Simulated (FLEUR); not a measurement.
# Collinear magnetic orders of FePt (Tetraferroplatinum) with FLEUR

Does FePt (Tetraferroplatinum) prefer parallel or opposed moments?

Program: FLEUR MaX-R8.1. Level of theory: PBE; all-electron FLAPW, Dirac cores, scalar-relativistic bands. Results are calculated unless marked as measured.

### 1. Starting point

It takes space group P4/mmm (No. 123, tetragonal). Conventional cell: a = 2.724 Å, b = 2.724 Å, c = 3.720 Å, α = 90.00°, β = 90.00°, γ = 90.00°. Nearest to Fe lie 8 Pt at 2.68 Å and 4 Fe at 2.72 Å. Nearest to Pt lie 8 Fe at 2.68 Å and 4 Pt at 2.72 Å. Farther neighbours are not listed.

Structure file:

```
Fe Pt
1.0
     2.72350    0.00000    0.00000
     0.00000    2.72350    0.00000
     0.00000    0.00000    3.72000
Fe Pt
1 1
Direct
  0.00000 0.00000 0.00000
  0.50000 0.50000 0.50000
```

### 2. Run 1 (ferro +)

The parallel start is the test of whether parallel moments hold.

inpgen writes inp.xml from crystal.txt; cutoffs, mixing, functional, smearing and local orbitals are then set in the file. The k list default-1 (kpts.xml, not shown) is a Γ-centred 12×12×12 mesh; where the ranks do not divide the number of points, some are split in two of half the weight.

File inp.xml:

```
<?xml version="1.0" encoding="UTF-8" standalone="no"?>
<fleurInput fleurInputVersion="0.39">
   <comment>
      FePt
   </comment>
   <calculationSetup>
      <cutoffs Kmax="3.6" Gmax="10.8" GmaxXC="10.8" numbands="0"/>
      <scfLoop itmax="90" minDistance="0.00002" maxIterBroyd="15" imix="Anderson" alpha="0.05" precondParam="0.0" spinf="2.0" sdNocoIR="T"/>
      <coreElectrons ctail="T" frcor="F" kcrel="0" coretail_lmax="0"/>
      <xcFunctional name="pbe" relativisticCorrections="F"/>
      <magnetism jspins="2"/>
      <soc l_soc="F" theta="0.0" phi="0.0" spav="F"/>
      <expertModes spex="0" secvar="F"/>
      <geometryOptimization l_f="F" forcealpha="1.0" forcemix="BFGS" epsdisp="0.00001" epsforce="0.00001"/>
      <ldaU l_linMix="F" mixParam="0.05" spinf="1.0"/>
   </calculationSetup>
   <cell>
      <bzIntegration valenceElectrons="32.0" mode="hist" fermiSmearingEnergy="0.00183747">
         <kPointListSelection listName="default-1"/>
         <xi:include xmlns:xi="http://www.w3.org/2001/XInclude" href="kpts.xml"> </xi:include>
      </bzIntegration>
      <xi:include xmlns:xi="http://www.w3.org/2001/XInclude" href="sym.xml"> </xi:include>
      <bulkLattice scale="1.0">
         <bravaisMatrix>
            <row-1>    5.1466691003480998     0.0000000000000000     0.0000000000000000</row-1>
            <row-2>    0.0000000000000000     5.1466691003480998     0.0000000000000000</row-2>
            <row-3>    0.0000000000000000     0.0000000000000000     7.0297811835120001</row-3>
         </bravaisMatrix>
      </bulkLattice>
   </cell>
   <atomSpecies>
      <species name="Iron (Fe) 2.800" element="Fe" atomicNumber="26">
         <mtSphere radius="2.47" gridPoints="817" logIncrement="0.015"/>
         <atomicCutoffs lmax="10" lnonsphr="8"/>
         <electronConfig flipSpins="F">
            <coreConfig>(1s1/2) (2s1/2) (2p1/2) (2p3/2)</coreConfig>
            <valenceConfig>(3s1/2) (3p1/2) (3p3/2) (4s1/2) (3d3/2) (3d5/2)</valenceConfig>
            <stateOccupation state="(3d3/2)" spinUp="1.4" spinDown="1.0"/>
            <stateOccupation state="(3d5/2)" spinUp="3.0" spinDown="0.6"/>
         </electronConfig>
         <energyParameters s="4" p="4" d="3" f="4"/>
         <lo type="SCLO" l="0" n="3" eDeriv="0"/>
         <lo type="SCLO" l="1" n="3" eDeriv="0"/>
      </species>
      <species name="Platinum (Pt)" element="Pt" atomicNumber="78">
         <mtSphere radius="2.47" gridPoints="817" logIncrement="0.016"/>
         <atomicCutoffs lmax="10" lnonsphr="8"/>
         <electronConfig flipSpins="F">
            <coreConfig>(1s1/2) (2s1/2) (2p1/2) (2p3/2) (3s1/2) (3p1/2) (3p3/2) (4s1/2) (3d3/2) (3d5/2) (4p1/2) (4p3/2) (5s1/2) (4d3/2) (4d5/2) (4f5/2) (4f7/2)</coreConfig>
            <valenceConfig>(5p1/2) (5p3/2) (6s1/2) (5d3/2) (5d5/2)</valenceConfig>
            <stateOccupation state="(6s1/2)" spinUp="0.500000" spinDown="0.500000"/>
            <stateOccupation state="(5d3/2)" spinUp="1.800000" spinDown="1.800000"/>
            <stateOccupation state="(5d5/2)" spinUp="2.700000" spinDown="2.700000"/>
         </electronConfig>
         <energyParameters s="6" p="6" d="5" f="5"/>
         <lo type="SCLO" l="1" n="5" eDeriv="0"/>
      </species>
   </atomSpecies>
   <atomGroups>
      <atomGroup species="Iron (Fe) 2.800">
         <relPos label="                   1">.0000000000 .0000000000 .0000000000</relPos>
         <force calculate="T" relaxXYZ="TTT"/>
      </atomGroup>
      <atomGroup species="Platinum (Pt)">
         <relPos label="                   2">1.000/2.000 1.000/2.000 1.000/2.000</relPos>
         <force calculate="T" relaxXYZ="TTT"/>
      </atomGroup>
   </atomGroups>
   <output dos="F" band="F" slice="F">
      <bandDOS minEnergy="-.5*Htr" maxEnergy="0.5*Htr" sigma="0.015" storeEVData="T"/>
      <plotting iplot="0" polar="F">
         <plot TwoD="T" vec1="  1.0  0.0  0.0" vec2="  0.0  1.0  0.0" vec3="  0.0  0.0  1.0" zero="  0.0  0.0  0.0" file="plot"/>
      </plotting>
      <moessbauerParams electricFieldGradient="F" isomerShift="F" coreHyperfine="F" valenceHyperfine="F"/>
   </output>
</fleurInput>
```

File crystal.txt:

```
FePt
&input film=F cartesian=F /
2.72350000000  0.00000000000  0.00000000000
0.00000000000  2.72350000000  0.00000000000
0.00000000000  0.00000000000  3.72000000000
1.8897261246
1.0 1.0 1.0

2
26 0.00000000000  0.00000000000  0.00000000000 : 2.800
78 0.50000000000  0.50000000000  0.50000000000

&kpt div1=12 div2=12 div3=12 gamma=T /
```

On the command line:

```bash
$ OMP_NUM_THREADS=1 inpgen -f crystal.txt > inpgen.log  # inp.xml is then edited as shown
$ OMP_NUM_THREADS=1 mpirun -n 4 fleur_MPI > fleur.log
```

Output:

```text
Welcome to FLEUR        (www.flapw.de)
      MaX-Release 8.1          (www.max-centre.eu)

 ========== k-point set info ==========
 Selected k-point list: default-1
 k-point list type: mesh
 12 x 12 x 12
 Number of k points: 196

 ------------Calculation Setup---------------------------
 Number of MPI-tasks      :            4
 Number of PE/node        :            4
 Number of OMP-threads    :            1
 k-points in parallel     :            4
 pe's per k-point         :            1
 No of k-point loops      :           49
 Eigenvalue solver        :       lapack
 Number of basis functions:          166
 Approximate size of matrices (H+S) per k-point:         0.000 GB
 --------------------------------------------------------
 Iteration:     1   Distance:      39.77833639 me/bohr^3
 Iteration:     2   Distance:      15.76621673 me/bohr^3
 Iteration:     3   Distance:      12.92975286 me/bohr^3
 Iteration:     4   Distance:       9.69864516 me/bohr^3
 Iteration:     5   Distance:       9.30574783 me/bohr^3
 Iteration:     6   Distance:       9.15062253 me/bohr^3
 Iteration:     7   Distance:       3.56705605 me/bohr^3
 Iteration:     8   Distance:       1.80519108 me/bohr^3
 Iteration:     9   Distance:       0.87556863 me/bohr^3
 Iteration:    10   Distance:       0.86357290 me/bohr^3
 Iteration:    11   Distance:       0.14170434 me/bohr^3
 Iteration:    12   Distance:       0.12743758 me/bohr^3
 Iteration:    13   Distance:       0.07326260 me/bohr^3
 Iteration:    14   Distance:       0.08853382 me/bohr^3
 Iteration:    15   Distance:       0.01231424 me/bohr^3
 Iteration:    16   Distance:       0.01182566 me/bohr^3
 Iteration:    17   Distance:       0.00514814 me/bohr^3
 Iteration:    18   Distance:       0.00262465 me/bohr^3
 Iteration:    19   Distance:       0.00173813 me/bohr^3
 Iteration:    20   Distance:       0.00119193 me/bohr^3
 Iteration:    21   Distance:       0.00024493 me/bohr^3
 Iteration:    22   Distance:       0.00006506 me/bohr^3
 Iteration:    23   Distance:       0.00006764 me/bohr^3
 Iteration:    24   Distance:       0.00002224 me/bohr^3
 Iteration:    25   Distance:       0.00000602 me/bohr^3

 ********************************************************************
 Run finished successfully
 Stop message:
   all done
 ********************************************************************

--- out.xml (last complete iteration) ---
<iteration numberForCurrentRun="   25" overallNumber="   25">
         [... left out ...]
         <bandgap value="0.0000541357" units="eV"/>
         <sumValenceSingleParticleEnergies value="-18.3334281314" units="Htr"/>
         <FermiEnergy value="0.4256650774" units="Htr"/>
         <valenceDensity>
            <mtCharges spin="1">
               <mtCharge atomType="1" total="9.0888547" s="1.2231565" p="3.2358486" d="4.5947217" f="0.0258449"/>
               <mtCharge atomType="2" total="7.4503181" s="0.2565936" p="3.1723359" d="3.9890291" f="0.0249182"/>
            </mtCharges>
            <mtCharges spin="2">
               <mtCharge atomType="1" total="6.1087293" s="1.2150156" p="3.2438615" d="1.6168827" f="0.0243676"/>
               <mtCharge atomType="2" total="7.0587975" s="0.2746296" p="3.2124071" d="3.5451489" f="0.0207736"/>
            </mtCharges>
            <spinDependentCharge spin="1" total="17.6523115" interstitial="1.1131387" mtSpheres="16.5391728"/>
            <spinDependentCharge spin="2" total="14.3476885" interstitial="1.1801617" mtSpheres="13.1675268"/>
            <totalCharge value="32.0000000000"/>
         </valenceDensity>
         [... left out ...]
         <allElectronCharges>
            <spinDependentCharge spin="1" total="53.6523115" interstitial="1.1137235" mtSpheres="52.5385881"/>
            <spinDependentCharge spin="2" total="50.3476885" interstitial="1.1807494" mtSpheres="49.1669391"/>
            <totalCharge value="103.9999999881"/>
         </allElectronCharges>
         <magneticMomentsInMTSpheres units="muBohr">
            <globalMagMoment atomType="1" vec="0.00000   0.00000   2.98012"/>
            <localMagMoment atomType="1" vec="0.00000   0.00000   2.98012"/>
            <globalMagMoment atomType="2" vec="0.00000   0.00000   0.39152"/>
            <localMagMoment atomType="2" vec="0.00000   0.00000   0.39152"/>
         </magneticMomentsInMTSpheres>
         <moessbauerParams unitsHFF="kG" unitsIS="e/bohr^3" unitsEFG="Htr/bohr^2">
         </moessbauerParams>
         <totalEnergy value="   -19719.5489839160" units="Htr">
            <sumOfEigenvalues value="   -12061.5566866533">
               <coreElectrons value="-12043.2232585220"/>
               <valenceElectrons value="-18.3334281314"/>
            </sumOfEigenvalues>
            <densityCoulombPotentialIntegral value="-33922.3147311773"/>
            <densityEffectivePotentialIntegral value="-34462.5979195760"/>
            <chargeDenXCDenIntegral value="-413.2995179164"/>
            <FockExchangeEnergyValence value="0.0000000000"/>
            <FockExchangeEnergyCore value="0.0000000000"/>
            <atomTypeDependentContributions atomType="1">
               <electronNucleiInteractionDifferentMTs value="1521.5614827219"/>
               <MadelungTerm value="-9.7499443793"/>
            </atomTypeDependentContributions>
            <atomTypeDependentContributions atomType="2">
               <electronNucleiInteractionDifferentMTs value="23175.8897500320"/>
               <MadelungTerm value="-38.9321562004"/>
            </atomTypeDependentContributions>
            <tkbTimesEntropy value="0.0004426220"/>
            <freeEnergy value="-19719.5494265380"/>
            <extrapolationTo0K value="-19719.5492052270"/>
         </totalEnergy>
         <densityConvergence units="me/bohr^3">
            <chargeDensity spin="1" distance="0.0000038286"/>
            <chargeDensity spin="2" distance="0.0000046122"/>
            <overallChargeDensity distance="0.0000059713"/>
            <spinDensity distance="0.0000060171"/>
         </densityConvergence>
      </iteration>
```

Elapsed: 39 s, on 4 MPI ranks of Intel Xeon Platinum 8488C (Sapphire Rapids), shared host; peak memory 0.29 GiB.

Numbers from this step:

| Item | Value |
| --- | --- |
| free energy | -536596.2760 eV |
| program's band gap on this mesh (in a metal only a level spacing) | 5.41e-5 eV |
| magnetization | 3.305 μB |
| final state | ferromagnetic |
| largest moment | 2.980 μB |

After 25 cycles the largest moment stands at 2.98 μB.

### 3. Order 2, typed as antiferro q=(0,1/2,0) +-

An opposed order shows whether neighbours prefer unlike signs.

This order needs a doubled cell of 4 atoms. The mesh is halved along the doubled vector, so that both cells sample the same points. The k list default-1 (kpts.xml, not shown) is a Γ-centred 12×6×12 mesh.

inp.xml, as its differences from that of step 2:

```diff
@@ -17,3 +17,3 @@
    <cell>
-      <bzIntegration valenceElectrons="32.0" mode="hist" fermiSmearingEnergy="0.00183747">
+      <bzIntegration valenceElectrons="64.0" mode="hist" fermiSmearingEnergy="0.00183747">
          <kPointListSelection listName="default-1"/>
@@ -25,3 +25,3 @@
             <row-1>    5.1466691003480998     0.0000000000000000     0.0000000000000000</row-1>
-            <row-2>    0.0000000000000000     5.1466691003480998     0.0000000000000000</row-2>
+            <row-2>    0.0000000000000000    10.2933382006961995     0.0000000000000000</row-2>
             <row-3>    0.0000000000000000     0.0000000000000000     7.0297811835120001</row-3>
@@ -39,2 +39,15 @@
             <stateOccupation state="(3d5/2)" spinUp="3.0" spinDown="0.6"/>
+         </electronConfig>
+         <energyParameters s="4" p="4" d="3" f="4"/>
+         <lo type="SCLO" l="0" n="3" eDeriv="0"/>
+         <lo type="SCLO" l="1" n="3" eDeriv="0"/>
+      </species>
+      <species name="Iron (Fe) -2.800" element="Fe" atomicNumber="26">
+         <mtSphere radius="2.47" gridPoints="817" logIncrement="0.015"/>
+         <atomicCutoffs lmax="10" lnonsphr="8"/>
+         <electronConfig flipSpins="F">
+            <coreConfig>(1s1/2) (2s1/2) (2p1/2) (2p3/2)</coreConfig>
+            <valenceConfig>(3s1/2) (3p1/2) (3p3/2) (4s1/2) (3d3/2) (3d5/2)</valenceConfig>
+            <stateOccupation state="(3d3/2)" spinUp="1.0" spinDown="1.4"/>
+            <stateOccupation state="(3d5/2)" spinUp="0.6" spinDown="3.0"/>
          </electronConfig>
@@ -63,4 +76,9 @@
       </atomGroup>
+      <atomGroup species="Iron (Fe) -2.800">
+         <relPos label="                   2">.0000000000 1.000/2.000 .0000000000</relPos>
+         <force calculate="T" relaxXYZ="TTT"/>
+      </atomGroup>
       <atomGroup species="Platinum (Pt)">
-         <relPos label="                   2">1.000/2.000 1.000/2.000 1.000/2.000</relPos>
+         <relPos label="                   3">1.000/2.000 1.000/4.000 1.000/2.000</relPos>
+         <relPos label="                   4">1.000/2.000 -1.000/4.000 1.000/2.000</relPos>
          <force calculate="T" relaxXYZ="TTT"/>
```

File crystal.txt:

```
FePt
&input film=F cartesian=F /
2.72350000000  0.00000000000  0.00000000000
0.00000000000  5.44700000000  0.00000000000
0.00000000000  0.00000000000  3.72000000000
1.8897261246
1.0 1.0 1.0

4
26 0.00000000000  0.00000000000  0.00000000000 : 2.800
26 0.00000000000  0.50000000000  0.00000000000 : -2.800
78 0.50000000000  0.25000000000  0.50000000000
78 0.50000000000  0.75000000000  0.50000000000

&kpt div1=12 div2=6 div3=12 gamma=T /
```

Output:

```text
[banner, memory and clock lines left out]
Welcome to FLEUR        (www.flapw.de)
      MaX-Release 8.1          (www.max-centre.eu)

 ========== k-point set info ==========
 Selected k-point list: default-1
 k-point list type: mesh
 12 x 6 x 12
 Number of k points: 196

 ------------Calculation Setup---------------------------
 Number of PE/node        :            4
 Number of OMP-threads    :            1
 k-points in parallel     :            4
 pe's per k-point         :            1
 No of k-point loops      :           49
 Eigenvalue solver        :       lapack
 Number of basis functions:          332
 Approximate size of matrices (H+S) per k-point:         0.002 GB
 Iteration:     1   Distance:      38.45242569 me/bohr^3
 Iteration:     2   Distance:      16.62615552 me/bohr^3
 Iteration:     3   Distance:      13.30956585 me/bohr^3
 Iteration:     4   Distance:       9.23667468 me/bohr^3
 Iteration:     5   Distance:       7.27139126 me/bohr^3
 Iteration:     6   Distance:       7.27658878 me/bohr^3
 Iteration:     7   Distance:       3.38956151 me/bohr^3
 Iteration:     8   Distance:       2.49467613 me/bohr^3
 Iteration:     9   Distance:       0.68309339 me/bohr^3
 Iteration:    10   Distance:       0.86930439 me/bohr^3
 Iteration:    11   Distance:       0.59616646 me/bohr^3
 Iteration:    12   Distance:       0.41501172 me/bohr^3
 Iteration:    13   Distance:       0.10808373 me/bohr^3
 Iteration:    14   Distance:       0.11268923 me/bohr^3
 Iteration:    15   Distance:       0.04758762 me/bohr^3
 Iteration:    16   Distance:       0.03243888 me/bohr^3
 Iteration:    17   Distance:       0.02490494 me/bohr^3
 Iteration:    18   Distance:       0.02237004 me/bohr^3
 Iteration:    19   Distance:       0.01155548 me/bohr^3
 Iteration:    20   Distance:       0.00745053 me/bohr^3
 Iteration:    21   Distance:       0.00512693 me/bohr^3
 Iteration:    22   Distance:       0.00438825 me/bohr^3
 Iteration:    23   Distance:       0.00076417 me/bohr^3
 Iteration:    24   Distance:       0.00043926 me/bohr^3
 Iteration:    25   Distance:       0.00035060 me/bohr^3
 Iteration:    26   Distance:       0.00016973 me/bohr^3
 Iteration:    27   Distance:       0.00013809 me/bohr^3
 Iteration:    28   Distance:       0.00006888 me/bohr^3
 Iteration:    29   Distance:       0.00000932 me/bohr^3

 ********************************************************************
 Run finished successfully
 Stop message:
   all done
 ********************************************************************

--- out.xml (last complete iteration) ---
<iteration numberForCurrentRun="   29" overallNumber="   29">
         [... left out ...]
         <bandgap value="0.0000004672" units="eV"/>
         <sumValenceSingleParticleEnergies value="-36.7532552681" units="Htr"/>
         <FermiEnergy value="0.4334431939" units="Htr"/>
         <valenceDensity>
            <mtCharges spin="1">
               <mtCharge atomType="1" total="9.0725598" s="1.2347769" p="3.2508569" d="4.5535350" f="0.0246952"/>
               <mtCharge atomType="2" total="6.1267916" s="1.2081967" p="3.2367176" d="1.6470096" f="0.0257135"/>
               <mtCharge atomType="3" total="7.2507951" s="0.2692171" p="3.1946485" d="3.7567073" f="0.0236075"/>
            </mtCharges>
            <mtCharges spin="2">
               <mtCharge atomType="1" total="6.1267682" s="1.2081941" p="3.2367137" d="1.6469929" f="0.0257133"/>
               <mtCharge atomType="2" total="9.0725588" s="1.2347800" p="3.2508611" d="4.5535266" f="0.0246954"/>
               <mtCharge atomType="3" total="7.2508009" s="0.2692169" p="3.1946484" d="3.7567136" f="0.0236074"/>
            </mtCharges>
            <spinDependentCharge spin="1" total="32.0000066" interstitial="2.2990651" mtSpheres="29.7009415"/>
            <spinDependentCharge spin="2" total="31.9999934" interstitial="2.2990645" mtSpheres="29.7009289"/>
            <totalCharge value="64.0000000000"/>
         </valenceDensity>
         [... left out ...]
         <magneticMomentsInMTSpheres units="muBohr">
            <globalMagMoment atomType="1" vec="0.00000   0.00000   2.94579"/>
            <localMagMoment atomType="1" vec="0.00000   0.00000   2.94579"/>
            <globalMagMoment atomType="2" vec="0.00000   0.00000  -2.94577"/>
            <localMagMoment atomType="2" vec="0.00000   0.00000  -2.94577"/>
            <globalMagMoment atomType="3" vec="0.00000   0.00000  -0.00001"/>
            <localMagMoment atomType="3" vec="0.00000   0.00000  -0.00001"/>
         </magneticMomentsInMTSpheres>
         [... left out ...]
         <totalEnergy value="   -39439.0962937710" units="Htr">
            <sumOfEigenvalues value="   -24123.5579600522">
               <coreElectrons value="-24086.8047047840"/>
               <valenceElectrons value="-36.7532552681"/>
            </sumOfEigenvalues>
            <densityCoulombPotentialIntegral value="-67845.0635338953"/>
            <densityEffectivePotentialIntegral value="-68925.5930830343"/>
            <chargeDenXCDenIntegral value="-826.5712800707"/>
            <FockExchangeEnergyValence value="0.0000000000"/>
            <FockExchangeEnergyCore value="0.0000000000"/>
         [... left out ...]
            <tkbTimesEntropy value="0.0011724774"/>
            <freeEnergy value="-39439.0974662484"/>
            <extrapolationTo0K value="-39439.0968800097"/>
         </totalEnergy>
         <densityConvergence units="me/bohr^3">
            <chargeDensity spin="1" distance="0.0000050369"/>
            <chargeDensity spin="2" distance="0.0000052666"/>
            <overallChargeDensity distance="0.0000093225"/>
            <spinDensity distance="0.0000043938"/>
         </densityConvergence>
      </iteration>
```

It took 2.9 min on 4 MPI ranks; peak memory 0.46 GiB.

Spin moment in the muffin-tin sphere by atom:

```csv
atom,spin moment in the muffin-tin sphere (μB)
Fe1,2.95
Fe2,-2.95
Pt3,0.00
Pt4,0.00
```

This step gave:

```yaml
free_energy: -1073192.5143 eV
program_s_band_gap_on_this_mesh_in_a_metal_only_a_level_spacing: 4.67e-7 eV
magnetization: 0 μB
final_state: antiferromagnetic
```

It lies 18.9 meV a seeded atom over the first start, and its largest moment is 2.95 μB against 2.98 μB.

[end of part 1 of 3]

[Logs and program files are shortened in this print: banners, set-up blocks, solver, clock and traceback lines can be left out without a mark of their own.]

[Logs are printed without paths, hosts, clocks, repeated set-up lines and the standing remarks that a program may print on its own settings, such as how far it seeks lower states.]

[Hosts, paths, dates, database ids (printed as entryN), source tags and the programs' standing remarks are cut or masked in the printed files.]

[Where a cell is said to come from a database of computed structures, the database is the Materials Project.]
